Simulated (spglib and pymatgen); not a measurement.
# Cu2PbSe2(ClO3)2: one structure

```cif
data_Cl8Cu8O24Pb4Se8
_chemical_formula_sum 'Cu8 Pb4 Se8 Cl8 O24'
_space_group_name_H-M_alt 'C2/c'
_space_group_IT_number 15
_space_group_name_Hall '-C 2yc'
_cell_length_a 13.10850
_cell_length_b 9.57920
_cell_length_c 6.91300
_cell_angle_alpha 90.000
_cell_angle_beta 91.028
_cell_angle_gamma 90.000
loop_
_atom_site_label
_atom_site_type_symbol
_atom_site_symmetry_multiplicity
_atom_site_Wyckoff_symbol
_atom_site_fract_x
_atom_site_fract_y
_atom_site_fract_z
_atom_site_occupancy
Cu1 Cu 4 e 0.00000 0.11040 0.75000 1
Cu2 Cu 4 d 0.25000 0.25000 0.50000 1
Pb1 Pb 4 e 0.00000 0.34240 0.25000 1
Se1 Se 8 f 0.16780 0.10000 0.08780 1
Cl1 Cl 8 f 0.12710 0.60110 0.11760 1
O1 O 8 f 0.04730 0.15170 0.00790 1
O2 O 8 f 0.16050 0.21170 0.28470 1
O3 O 8 f 0.14180 0.06070 0.67850 1
```

Problem. List the strongest reflections for Cu Kα1 radiation (λ = 1.54056 Å).

Solution. Simulated powder pattern, Cu Kα1, λ = 1.54056 Å (kinematic, ideal powder, no thermal factors, no anomalous dispersion; the 30 strongest lines at most, above 1 %, up to 2θ = 90°):

| 2θ (°) | d (Å) | I/Imax (%) | hkl |
|---|---|---|---|
| 13.50 | 6.553 | 16 | (200) |
| 17.10 | 5.181 | 34 | (-1 1 1) |
| 17.28 | 5.127 | 15 | (111) |
| 22.35 | 3.975 | 19 | (310) |
| 22.57 | 3.937 | 11 | (021) |
| 26.02 | 3.422 | 9.2 | (311) |
| 26.27 | 3.390 | 100 | (-2 2 1) |
| 26.51 | 3.360 | 7.3 | (221) |
| 28.15 | 3.168 | 9.9 | (-1 1 2) |
| 29.41 | 3.035 | 51 | (202) |
| 31.53 | 2.835 | 11 | (-1 3 1) |
| 33.10 | 2.704 | 9.1 | (420) |
| 34.60 | 2.590 | 8.7 | (-2 2 2) |
| 34.77 | 2.578 | 7.9 | (330) |
| 35.43 | 2.531 | 13 | (-4 2 1) |
| 35.80 | 2.506 | 34 | (421) |
| 37.45 | 2.399 | 9.3 | (-4 0 2) |
| 37.53 | 2.395 | 9.6 | (040) |
| 37.64 | 2.388 | 12 | (-5 1 1) |
| 38.90 | 2.313 | 7.1 | (-1 3 2) |
| 40.05 | 2.249 | 8.3 | (240) |
| 41.30 | 2.184 | 12 | (600) |
| 43.55 | 2.076 | 24 | (023) |
| 45.12 | 2.008 | 8.7 | (-3 1 3) |
| 48.38 | 1.880 | 8.5 | (242) |
| 51.65 | 1.768 | 7.1 | (711) |
| 54.06 | 1.695 | 11 | (-4 4 2) |
| 57.02 | 1.614 | 7.8 | (640) |
| 61.02 | 1.517 | 12 | (404)+(-6 2 3) |
| 62.12 | 1.493 | 8.1 | (623) |

The structure is the DFT-relaxed one (GGA, GGA+U or r2SCAN) of Materials Project entry mp-1193833. (spglib and pymatgen; tolerance 0.01 Å.)
